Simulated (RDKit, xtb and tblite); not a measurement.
Relaxed torsion scan: SMILES CC(C)C[SiH3]. Scanned: dihedral C1–C2–C4–Si5; all other coordinates were relaxed at GFN2-xTB. Heavy atoms are numbered in the order of the SMILES CC(C)C[SiH3], hydrogens after them in the order of the atoms that carry them; the mirror image has the same energies with the sign of each dihedral reversed. Each profile is relative to its own lowest point.

```
φ / °      A      B
-----  -----  -----
-165   0.141  0.031
-150   0.244  0.088
-135   0.321  0.144
-120   0.330  0.163
-105   0.272  0.125
-90    0.180  0.061
-75    0.095  0.018
-60    0.053  0.012
-45    0.123  0.024
-30    0.219  0.075
-15    0.301  0.137
0      0.334  0.163
15     0.301  0.135
30     0.218  0.077
45     0.123  0.024
60     0.042  0.000
75     0.000  0.009
90     0.025  0.040
105    0.073  0.080
120    0.093  0.096
135    0.067  0.073
150    0.019  0.034
165    0.005  0.006
180    0.054  0.001
```

Energies in eV.

Question: Match the curves with the methods GFN2-xTB in xtb and tblite; MMFF94 // GFN2-xTB (RDKit 2026.03.6).

Answer: A is MMFF94; B is GFN2-xTB.

MMFF94 has few fitted parameters for silicon.
